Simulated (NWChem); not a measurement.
Isomers of C2H6O2Si, each optimised at B3LYP/6-31G* with NWChem, gas phase unless a solvent is named. Flexible species stand in one conformer each, which need not be the lowest. Pople sets run with spherical d functions.

A: O[C@H]1CO[SiH2]1
B: C([SiH2]C=O)O
C: O=CCO[SiH3]

Rank them by SMD solvation free energy in water, B3LYP/6-31G* (kcal/mol), lowest first.

A (-7.0), B (-5.5), C (-4.9)
